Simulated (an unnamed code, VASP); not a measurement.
## Cross-check of TiTeO between VASP and the unnamed code

Wanted: the spread between two codes on one cell, functional and k mesh. Of the first pair: The structure shown is the start of the unnamed-code relaxation below; VASP solves that cell, so the two are compared at the walk's first step.

Program: the unnamed code. Level of theory: plane waves, with VASP 6.6.1 beside it; RPBE. Results are calculated unless marked as measured.

## 1. The starting structure

The cell holds 3 atoms: 1 Te, 1 Ti and 1 O. Its edges and angles: a = 3.290 Å, b = 3.290 Å, c = 29.432 Å, α = 90.0°, β = 90.0°, γ = 120.0°. Vacuum lies along c. The height across the vacuum is the one that the program set for its solve, not the one typed.

## 2. The unnamed code: relaxation, RPBE

The unnamed code runs on its default PAW (the set named soft_2) files.

The two programs are compared at the cell with which this relaxation starts, whose forces are those of its first step.

Input file input.yaml:

```yaml
crystal:
  lattice:
    - [3.2896478995, -5.8e-09, 0.0]
    - [-1.6448239447, 2.8489186533, 0.0]
    - [0.0, 0.0, 19.08473845]
  atoms:
    - { symbol: Te, position: [0.6666666667, 0.3333333333, 0.573778] }
    - { symbol: Ti, position: [0.0, 0.0, 0.48442442] }
    - { symbol: O, position: [0.3333333333, 0.6666666667, 0.426222] }
  periodic: [true, true, false]
kpoints:
  mp_grid: { grid: [8, 8, 1] }
scf:
  occupations: { method: fermi_dirac, width: 0.05 }
hamiltonian:
  xc: rpbe
output:
  forces: true
  stress: true
  write_density: true
  write_potential: true
  elf: true
  volumetric_format: npy
relax:
  f_tol: 0.02
  max_steps: 50
  cell: {}
```

Run with:

```sh
> dft run input.yaml --threads 1 --pin off --max-ram 4096MiB --backend cpu --events-out ev --progress --plain --runs-dir out
```

Numbers of over 12 decimals in the logs are rounded to 6 here.

The log of the run:

```text
Warning: crystal.periodic: the lattice vector that does not repeat stood 0.000° off the slab's normal, 19.085 Å along it as the deck builds it. The run solves the slab on a vector along the normal, 29.432 Å long, with every atom where it was (on the deck's vector they left 16.27 Å outside them, and the widest stretch free of ions among them is 1.71 Å). A fractional position that the run reports is one of the run's ce [...]
crystal.periodic: the lattice vector that does not repeat stood 0.000° off the slab's normal, 19.085 Å along it as the deck builds it. The run solves the slab on a vector along the normal, 29.432 Å long, with every atom where it was (on the deck's vector they left 16.27 Å outside them, and the widest stretch free of ions among them is 1.71 Å). A fractional position that the run reports is one of the run's cell, which [...]
Engine: dft, aarch64-unknown-linux-gnu
Pseudopotentials: kind: paw
Pseudopotential: Te, paw, valence charge 16, recommended cutoff 420 eV (normal), Te.paw
Pseudopotential: Ti, paw, valence charge 12, recommended cutoff 420 eV (normal), Ti.paw
Pseudopotential: O, paw, valence charge 6, recommended cutoff 420 eV (normal), O.paw
Functional definition: RPBE
  parameter kappa = 0.804
  parameter beta = 0.066725
  exchange = rpbe_x(kappa = kappa, mu = beta*pi^2/3)
  correlation = pbe_c(beta = beta)
Crystal: 3 atoms, lattice volume = 275.836 Å³
Basis set: ecut = 420 eV, 5487 PW (Γ), exchange–correlation on 48×48×400 points (8 copies of the dense FFT grid, shifted against one another)
Bands: 21, of which v1, the nominal top of the filled ones, is band 17 counted from 1 (16 counted from 0)
Symmetry: 6 space group operations
Space group: P3m1 (ITA 156), of the structure as read, at distance tolerance 6.5e-5 Å
k-points: 10 of 64 (time reversal used)
Non-local potential: Te, projectors of the file, l = 0: 2, l = 1: 2, l = 2: 2, l = 3: 2
Non-local potential: Ti, projectors of the file, l = 0: 3, l = 1: 2, l = 2: 3, l = 3: 1
Non-local potential: O, projectors of the file, l = 0: 2, l = 1: 2, l = 2: 1
PAW form: soft (Blöchl's): semilocal exchange-correlation on the pseudo side does not see the compensation charge
PAW frozen core: Te, regenerated for the run's functional, and the local potential with it (the file was generated under x = pbe(κ = 0.804, μ = 0.219515), c = pbe(β = 0.066725))
PAW frozen core: Ti, regenerated for the run's functional, and the local potential with it (the file was generated under x = pbe(κ = 0.804, μ = 0.219515), c = pbe(β = 0.066725))
PAW frozen core: O, regenerated for the run's functional, and the local potential with it (the file was generated under x = pbe(κ = 0.804, μ = 0.219515), c = pbe(β = 0.066725))
[...]
SCF iter   2: F=—  HF=-10064.678712 eV  |F-HF|=—  |Δ(HF+E_count)|=   2.51e-3  Δρ=7.33e-5  dr2=1.38e-5  ethr=2.01e-8  ⟨swp⟩=4.2  Hψ=512  notcnv=0
SCF iter   3: F=—  HF=-10064.678704 eV  |F-HF|=—  |Δ(HF+E_count)|=   8.10e-6  Δρ=2.73e-5  dr2=2.72e-6  ethr=2.01e-8  ⟨swp⟩=2.9  Hψ=342  notcnv=0
SCF iter   4: F=—  HF=-10064.678627 eV  |F-HF|=—  |Δ(HF+E_count)|=   7.74e-5  Δρ=8.34e-6  dr2=3.02e-7  ethr=8.01e-9  ⟨swp⟩=2.9  Hψ=308  notcnv=0
SCF iter   5: F=—  HF=-10064.678627 eV  |F-HF|=—  |Δ(HF+E_count)|=   9.53e-8  Δρ=1.77e-6  dr2=9.21e-9  ethr=8.87e-10  ⟨swp⟩=2.5  Hψ=313  notcnv=0
SCF iter   6: F=—  HF=-10064.678627 eV  |F-HF|=—  |Δ(HF+E_count)|=   1.89e-7  Δρ=2.87e-7  dr2=6.84e-10  ethr=2.71e-11  ⟨swp⟩=3.6  Hψ=453  notcnv=0
SCF iter   7: F=—  HF=-10064.678627 eV  |F-HF|=—  |Δ(HF+E_count)|=   9.54e-9  Δρ=8.92e-8  dr2=2.26e-11  ethr=2.01e-12  ⟨swp⟩=3.0  Hψ=349  notcnv=0
SCF iter   8: F=-10064.678627 eV  HF=-10064.678627 eV  |F-HF|=4.37e-11  |Δ(HF+E_count)|=   5.27e-9  Δρ=2.26e-8  dr2=1.32e-12  ethr=1.00e-12  ⟨swp⟩=11.4  Hψ=1385  notcnv=0
SCF 7 converged in 8 iterations: F = -10064.678627 eV  dr2 = 1.32e-12
relax step   7: F+E_penalty+E_count = -10064.67862687 eV  Δ(F+E_penalty+E_count) = -3.722e-3 eV  max|allowed force component| = 4.029e-3 eV/Å  Δτ_max = 0.0000 Å  P = +0.086 N/m  Ω = 287.061 Å³  fix = [c, alpha, beta]  reactions: c +0.000 N/m  stress off target by 8.56e-2 N/m on what of the cell is left free  SCF on the basis re-selected at this cell (its energy is not comparable with the rows above)  (8 SCF iters)
[...]
relax step   8: F+E_penalty+E_count = -10064.67857536 eV  Δ(F+E_penalty+E_count) = +5.151e-5 eV  max|allowed force component| = 8.217e-4 eV/Å  Δτ_max = 0.0008 Å  P = +0.002 N/m  Ω = 287.396 Å³  energy of the carried Pulay correction = -8.412e-5 eV  fix = [c, alpha, beta]  reactions: c +0.000 N/m  (5 SCF iters, dr2 threshold 1.12e-8 eV, accepted)
[...]
relax step   9: F+E_penalty+E_count = -10064.67865570 eV  Δ(F+E_penalty+E_count) = -8.034e-5 eV  max|allowed force component| = 8.141e-4 eV/Å  Δτ_max = 0.0000 Å  P = +0.003 N/m  Ω = 287.396 Å³  fix = [c, alpha, beta]  reactions: c +0.000 N/m  stress off target by 2.52e-3 N/m on what of the cell is left free  SCF on the basis re-selected at this cell (its energy is not comparable with the rows above)  (7 SCF iters)
basis re-selected at this cell: Δ(F+E_penalty+E_count) = -8.034e-5 eV, ΔP = +0.001 N/m vs the last step (what re-selecting the basis moved, of the pressure what is left beyond the Pulay correction that the steps carried, after the strain that the cell walked since its last selection, with what the two solves' SCF thresholds leave and, on support functions, any second-order correction that the steps lacked; it is no m [...]
SCF converged after 7 iterations
Free energy (F): -10064.678656 eV
Harris-Foulkes:  -10064.678656 eV  (|F-HF|=3.11e-10)
Internal energy: -10064.665263 eV  (E = F + TS)
E sigma→0 (E₀):  -10064.671959 eV
Entropy (-TS):   -0.013393 eV (-4.464 meV/atom)
Fermi energy:    -3.720782 eV
--- Per-component energies (eV) ---
  E_band       = -933.845856
  E_kinetic    = 626.700647
  E_local      = -65751.804053  (includes V_loc(G=0)·N_el)
  E_nonlocal   = -258.044333
  E_hartree    = 32676.675992
  E_xc         = -296.845290
  E_vxc        = -320.917715  (∫ρ·V_xc dr)
  E_paw        = -5881.323638  (= ΣΔE_a)
  E_vpaw       = -583.134712  (= ΣTr[D̂ρ^β])
  E_aug_tail   = 0.002324  (compensation charges beyond the density's cutoff)
  E_ewald      = 28820.085244
  E_core_change = -0.112155  (= ΣΔE_core)
  E_smearing   = -0.013393  (= −TS)
  E_closure    = 0.000000  (closes the sum)
  Σ components = -10064.678656   (vs F -10064.678656, Δ=0.00e0)
--- Forces (eV/Å), atoms counted from 1 ---
  atom   1  Te    -0.00000000    -0.00000000    -0.00066060
  atom   2  Ti     0.00000000     0.00000000    -0.00015364
  atom   3  O     -0.00000000     0.00000000     0.00081400
  max |Σ_I F_I| component: 2.34e-7 eV/Å
--- 2D stress c σ (N/m, compression-positive) ---
        0.002520      -0.000000      -0.000000
       -0.000000       0.002520       0.000000
       -0.000000       0.000000       0.000000
  P = ½ c Tr σ = 0.0025 N/m
--- Band table (eV; the first three rows and the last of 10) ---
  k-point 0: bands = [... 13 lower, -9.4213, -7.3111, -3.5831, -3.5831, -2.7654, -2.2647, -2.2647, -1.4354]
  k-point 1: bands = [... 13 lower, -9.2046, -7.0787, -4.2447, -3.8484, -3.1886, -2.2054, -2.2008, -1.2537]
  k-point 2: bands = [... 13 lower, -8.9223, -6.7154, -6.2808, -4.3150, -3.3893, -2.4927, -2.2979, -1.6053]
  k-point 9: bands = [... 13 lower, -8.9893, -8.1553, -6.9994, -6.4671, -3.6042, -3.0782, -2.6881, -1.9518]
  the weakly bound empty levels are not read free of the cell's end (no_gap_told)
--- Relaxed structure (7 steps of the walk, 7 accepted, 2 SCFs on fresh bases) ---
  F+E_penalty+E_count = -10064.67865570 eV   max|allowed force component| = 8.141e-4 eV/Å   (the final SCF, on the basis selected at the relaxed cell)
  cell:  # Å, volume = 287.3956 Å³
    - [3.357870, -5.9362248359510486e-9, 0]
    - [-1.678935, 2.908000, 0]
    - [0, 0, 29.432135]
  atoms:
    - { symbol: Te, position: [0.666667, 0.333333, 0.374332] }
    - { symbol: Ti, position: [0, 2.9493409954357766e-18, 0.305209] }
    - { symbol: O, position: [0.333333, 0.666667, 0.283008] }
```

Run time: 59 s. Hardware: 1 thread of Arm Neoverse V1, shared host; peak memory 0.46 GiB.

Reading the cycles: dr2 is the Hartree energy of the density residual (eV), the measure of convergence; HF is the Harris–Foulkes estimate of the energy, which meets the free energy F at convergence.

## 3. VASP: single point, RPBE, start cell, pair 1

The same cell, functional, mesh and smearing now go to VASP, with its own data sets.

Lines of VASP's logs that name or quote its potential files are left out.

Input file INCAR:

```
SYSTEM = TiTeO
PREC = Accurate
ENCUT = 520
EDIFF = 1E-06
NELM = 120
ISMEAR = -1
SIGMA = 0.05
LREAL = .FALSE.
ALGO = Normal
GGA = RP
NBANDS = 18
LASPH = .TRUE.
LORBIT = 11
LWAVE = .FALSE.
LCHARG = .FALSE.
ISIF = 2
LDIPOL = .TRUE.
IDIPOL = 3
DIPOL = 0.5 0.5 0.321
LVHAR = .TRUE.
GGA_COMPAT = .FALSE.
NELMDL = -8
```

Input file POSCAR:

```
TiTeO
1.0
    3.2896480000      0.0000000000      0.0000000000
   -1.6448240000      2.8489190000      0.0000000000
    0.0000000000      0.0000000000     29.4321350000
Te Ti O
1 1 1
Direct
    0.6666667252      0.3333334503      0.3720560197
    0.0000000000      0.0000000000      0.3141162882
    0.3333332748      0.6666665497      0.2763759748
```

Input file KPOINTS:

```
Automatic mesh
0
Gamma
8 8 1
0 0 0
```

Potentials, in the order of the species: Te, Ti_sv and O (PBE family, release 64).

Run with:

```sh
> mpirun -np 1 vasp_std
```

The log of the run:

```text
[banner, memory and clock lines left out]
running    1 mpi-ranks, on    1 nodes
 distrk:  each k-point on    1 cores,    1 groups
 distr:  one band on    1 cores,    1 groups

 POSCAR found type information on POSCAR TeTiO
 POSCAR found :  3 types and       3 ions
|                                                                             |
|               ----> ADVICE to this user running VASP <----                  |
|                                                                             |
|     You enforced a specific xc type in the INCAR file but a different       |
|     [... a line on the potential file left out ...]
|     I HOPE YOU KNOW WHAT YOU ARE DOING!                                     |
|                                                                             |

 LDA part: xc-table for (Slater+PW92), standard interpolation
 POSCAR, INCAR and KPOINTS ok, starting setup
 FFT: planning ... GRIDC
 FFT: planning ... GRID_SOFT
 FFT: planning ... GRID
 WAVECAR not read
 entering main loop
       N       E                     dE             d eps       ncg     rms          rms(c)
DAV:   1     0.187418909494E+03    0.18742E+03   -0.10931E+04   440   0.102E+03
DAV:   2     0.779415837647E+01   -0.17962E+03   -0.17562E+03   500   0.258E+02
DAV:   3    -0.215396184276E+02   -0.29334E+02   -0.29063E+02   560   0.984E+01
DAV:   4    -0.232920075773E+02   -0.17524E+01   -0.17456E+01   512   0.232E+01
DAV:   5    -0.234024185596E+02   -0.11041E+00   -0.11039E+00   528   0.475E+00
DAV:   6    -0.234036760768E+02   -0.12575E-02   -0.12575E-02   520   0.634E-01
DAV:   7    -0.234037094602E+02   -0.33383E-04   -0.33383E-04   536   0.927E-02
DAV:   8    -0.234037097928E+02   -0.33263E-06   -0.33279E-06   518   0.102E-02    0.167E+01
DAV:   9    -0.208473289944E+02    0.25564E+01   -0.41058E+01   538   0.553E+01    0.170E+01
DAV:  10    -0.193010197366E+02    0.15463E+01   -0.49714E+01   530   0.426E+01    0.703E+00
DAV:  11    -0.185686346281E+02    0.73239E+00   -0.47889E+00   478   0.200E+01    0.215E+00
DAV:  12    -0.185726354952E+02   -0.40009E-02   -0.36927E-01   458   0.433E+00    0.152E+00
DAV:  13    -0.185489156055E+02    0.23720E-01   -0.14640E-01   490   0.233E+00    0.900E-01
DAV:  14    -0.185519775813E+02   -0.30620E-02   -0.10122E-02   410   0.786E-01    0.775E-01
[...]
DAV:  21    -0.185459505627E+02   -0.61448E-04   -0.76938E-06   460   0.208E-02    0.521E-03
DAV:  22    -0.185459995257E+02   -0.48963E-04   -0.18825E-05   492   0.266E-02    0.888E-03
DAV:  23    -0.185460085518E+02   -0.90261E-05   -0.55931E-06   378   0.168E-02    0.148E-03
DAV:  24    -0.185460281661E+02   -0.19614E-04   -0.21579E-06   364   0.739E-03    0.246E-03
DAV:  25    -0.185460322926E+02   -0.41265E-05   -0.24749E-07   338   0.306E-03    0.880E-04
DAV:  26    -0.185460387221E+02   -0.64296E-05   -0.28873E-07   306   0.218E-03    0.399E-04
DAV:  27    -0.185460407771E+02   -0.20549E-05   -0.60570E-08   316   0.148E-03    0.210E-04
DAV:  28    -0.185460417751E+02   -0.99799E-06   -0.21687E-08   280   0.782E-04
   1 F= -.18546042E+02 E0= -.18541813E+02  d E =-.845753E-02
```

Hardware: 1 MPI rank of Intel Xeon Platinum 8259CL at 2.50GHz (Skylake/Cascade Lake), shared host.

(Part 1 of 2 ends here.)

[Lines on the potential files, build, host, timing and source positions are cut from VASP's logs without a mark.]

[Logs are printed without paths, hosts, clocks, repeated set-up lines and the standing remarks that a program may print on its own settings, such as how far it seeks lower states.]

[Hosts, paths, dates, database ids (printed as entryN), source tags and the programs' standing remarks are cut or masked in the printed files.]

[VASP runs that did not converge can be left out without a line of their own.]
